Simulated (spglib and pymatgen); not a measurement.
Simulated powder pattern, Co Kα, λ = 1.79026 Å (kinematic, ideal powder, no thermal factors, no anomalous dispersion; the 14 strongest lines at most, above 1 %, up to 2θ = 90°):

```tsv
2θ (°)	I/Imax (%)
16.81	40
19.09	33
25.56	83
26.51	33
29.09	74
30.13	48
30.17	100
31.22	94
35.42	61
35.46	34
35.66	35
40.07	41
48.36	34
52.01	33
```

Question: Pick the candidate that matches the pattern.
(A) Rb2TeI6, P4/mnc (No. 128), a = b = 8.1085 Å, c = 12.2723 Å, α = β = γ = 90.00°
(B) Cs3AlTe3, P2₁/c (No. 14), a = 9.2103 Å, b = 14.6156 Å, c = 12.0518 Å, α = γ = 90.00°, β = 126.49°
(C) Nb(Te2I3)2, P-1 (No. 2), a = 8.3247 Å, b = 11.5273 Å, c = 12.3479 Å, α = 111.46°, β = 107.39°, γ = 98.42°
(D) AlTeI7, Pc (No. 7), a = 7.4703 Å, b = 7.3125 Å, c = 16.4460 Å, α = γ = 90.00°, β = 103.22°

Answer: D, AlTeI7, Pc (No. 7), a = 7.4703 Å, b = 7.3125 Å, c = 16.4460 Å, α = γ = 90.00°, β = 103.22°

Other candidates: Rb2TeI6, DFT-relaxed, Materials Project mp-28070; Nb(Te2I3)2, DFT-relaxed, Materials Project mp-570873; Cs3AlTe3, DFT-relaxed, Materials Project mp-1193748.

Coordinates from mp-29407 of the Materials Project (computed, not measured). By spglib and pymatgen, symprec 0.01 Å.
